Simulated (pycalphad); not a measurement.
All values are pycalphad results on the COST 507 light-alloy database (1999) (1 atm), not direct measurements. These are 1990s assessments: newer ones move some temperatures and phases. Phase fractions are per mole of atoms.

Q: Give the equilibrium state of Mg-76.85Fe (wt.%) at 650 K.

A: 
```
T = 650.00 K, P = 101325 Pa, N = 1 mol of atoms
G = -23300 J/mol, H = 9875 J/mol, S = 51.04 J/(mol K)  (SER reference)
chemical potentials (J/mol): Mg -25274, Fe -21934
phase             fraction      x(Mg)      x(Fe)
BCC_A2              0.5910   1.01e-06     1.0000
HCP_A3              0.4090     1.0000   2.16e-08
```

Q: Give the equilibrium state of Mg-76.85Fe (wt.%) at 1210 K.

A: 
```
T = 1210.00 K, P = 101325 Pa, N = 1 mol of atoms
G = -60017 J/mol, H = 35767 J/mol, S = 79.16 J/(mol K)  (SER reference)
chemical potentials (J/mol): Mg -63787, Fe -57408
phase             fraction      x(Mg)      x(Fe)
FCC_A1              0.5912     0.0010     0.9990
LIQUID              0.4088     0.9991   0.000932
```

FCC_A1 is fcc; BCC_A2 is bcc; HCP_A3 is hcp.
